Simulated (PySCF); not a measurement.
Gas-phase reaction: 2 InCl₃ + InH + 2 HF ⇌ 3 InHCl₂ + 2 F

Energies from PySCF, thermal terms from the rigid-rotor harmonic-oscillator model, ideal gas at 1 bar. † marks an energy on the PBE0/def2-TZVP geometry and frequencies; other levels use their own. MP2 freezes the core. Open shells (unrestricted): F (multiplicity 2); the rest are closed-shell singlets. Spin-orbit splitting is ignored; it lowers the true energy and changes the entropy of F. B3LYP is the form with VWN-RPA correlation. In: scalar-relativistic def2 core potential, no spin-orbit coupling. InH, InHCl₂: computed as isolated molecules; such fragments, hydroxides, amides, oligomers or adducts are transient or little studied in the gas. MP2 isn't extrapolated to the basis-set limit.

| level | ΔH°(298 K), kJ |
|---|---|
| B3LYP/def2-TZVP† | 619 |
| M06-2X/def2-TZVP† | ? |
| MP2/def2-SVP† | ? |
| MP2/def2-TZVPP† | 681 |
| PBE/def2-SVP | 626 |
| PBE/def2-TZVP† | 653 |
| PBE0/def2-SVP† | 579 |
| PBE0/def2-TZVP | ? |
| LDA/def2-TZVP† | 742 |
| ωB97M-V/def2-TZVP† | ? |

Question: What belongs in the gaps?

Answer: 
- M06-2X/def2-TZVP†, ΔH°(298 K), kJ: 622
- MP2/def2-SVP†, ΔH°(298 K), kJ: 615
- PBE0/def2-TZVP, ΔH°(298 K), kJ: 602
- ωB97M-V/def2-TZVP†, ΔH°(298 K), kJ: 607
